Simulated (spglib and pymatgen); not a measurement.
# CePRuO: a form to analyse

```cif
data_Ce2O2P2Ru2
_chemical_formula_sum 'Ce2 P2 Ru2 O2'
_space_group_name_H-M_alt 'P4/nmm :1'
_space_group_IT_number 129
_space_group_name_Hall 'P 4ab 2ab -1ab'
_cell_length_a 4.02087
_cell_length_b 4.02087
_cell_length_c 8.01921
_cell_angle_alpha 90.000
_cell_angle_beta 90.000
_cell_angle_gamma 90.000
loop_
_space_group_symop_operation_xyz
  'x, y, z'
  '-y+1/2, x+1/2, z'
  '-x, -y, z'
  'y+1/2, -x+1/2, z'
  'x+1/2, -y+1/2, -z'
  '-y, -x, -z'
  '-x+1/2, y+1/2, -z'
  'y, x, -z'
  '-x+1/2, -y+1/2, -z'
  'y, -x, -z'
  'x+1/2, y+1/2, -z'
  '-y, x, -z'
  '-x, y, z'
  'y+1/2, x+1/2, z'
  'x, -y, z'
  '-y+1/2, -x+1/2, z'
loop_
_atom_site_label
_atom_site_type_symbol
_atom_site_symmetry_multiplicity
_atom_site_Wyckoff_symbol
_atom_site_fract_x
_atom_site_fract_y
_atom_site_fract_z
_atom_site_occupancy
Ce1 Ce 2 c 0.50000 0.00000 0.15094 1
P1 P 2 c 0.00000 0.50000 0.35295 1
Ru1 Ru 2 b 0.50000 0.50000 0.50000 1
O1 O 2 a 0.00000 0.00000 0.00000 1
```

Q: Compute the powder pattern for Cu Kα radiation (λ = 1.54184 Å).

A: Simulated powder pattern, Cu Kα, λ = 1.54184 Å (kinematic, ideal powder, no thermal factors, no anomalous dispersion; the 30 strongest lines at most, above 1 %, up to 2θ = 90°):

```tsv
2θ (°)	I/Imax (%)	hkl
11.03	8.5	(001)
22.17	12	(002)
24.77	53	(101)
31.47	4.3	(110)
31.51	100	(102)
33.44	74	(111)
33.52	30	(003)
38.83	66	(112)
45.10	59	(200)
50.80	4.3	(202)
50.90	9.8	(104)
52.13	14	(211)
56.05	38	(212)
56.14	47	(114)
57.35	26	(203)
62.33	6.3	(105)
65.68	18	(220)
66.99	4.0	(115)
70.33	7.4	(214)
70.45	5.8	(006)
71.35	2.8	(301)
74.67	8.1	(302)
74.87	3.0	(106)
75.74	14	(311)
75.79	11	(223)
79.00	15	(312)
80.19	6.2	(215)
87.56	2.2	(304)
87.68	14	(206)
88.52	3.4	(321)
```

The structure is the DFT-relaxed one (GGA, GGA+U or r2SCAN) of Materials Project entry mp-21372. Analysis: spglib and pymatgen, 0.01 Å.
